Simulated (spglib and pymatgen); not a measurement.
```cif
data_Ag3Er3Sn3
_chemical_formula_sum 'Er3 Ag3 Sn3'
_space_group_name_H-M_alt 'P-62m'
_space_group_IT_number 189
_space_group_name_Hall 'P -6 -2'
_cell_length_a 7.31989
_cell_length_b 7.31989
_cell_length_c 4.45872
_cell_angle_alpha 90.000
_cell_angle_beta 90.000
_cell_angle_gamma 120.000
loop_
_atom_site_label
_atom_site_type_symbol
_atom_site_symmetry_multiplicity
_atom_site_Wyckoff_symbol
_atom_site_fract_x
_atom_site_fract_y
_atom_site_fract_z
_atom_site_occupancy
Er1 Er 3 f 0.00000 0.57016 0.00000 1
Ag1 Ag 3 g 0.75418 0.75418 0.50000 1
Sn1 Sn 1 a 0.00000 0.00000 0.00000 1
Sn2 Sn 2 d 0.33333 0.66667 0.50000 1
```

Task: Decompose the zone-centre vibrations into irreducible representations and say which are IR or Raman active.

Result: Point group -6m2, 9 atoms in the primitive cell, 27 modes. Γ = 2A1' + 2A2' + 7E' + A1'' + 4A2'' + 2E''. Acoustic: E' + A2''. IR active: 6E' + 3A2''. Raman active: 2A1' + 6E' + 2E''. Silent: 2A2' + A1''. (Labels as in phonopy's character tables, standard setting.)

Task: State what symmetry allows for the dielectric, piezoelectric and elastic tensors.

Result: 
* **Point group**: -6m2
* **Centre of inversion**: no
* **Chiral (Sohncke) group**: no
* **Spontaneous polarisation**: forbidden
* **Dielectric tensor**: 2 independent; non-zero ε11, ε22, ε33
* **Piezoelectric tensor**: 1 independent; non-zero d11, d12, d26
* **Elastic tensor**: 5 independent; non-zero C11, C12, C13, C22, C23, C33, C44, C55, C66

(Cartesian frame: a along x, b in the xy plane; Voigt indices.)

Structure: Materials Project mp-13265, relaxed with DFT. (spglib and pymatgen; tolerance 0.01 Å.)
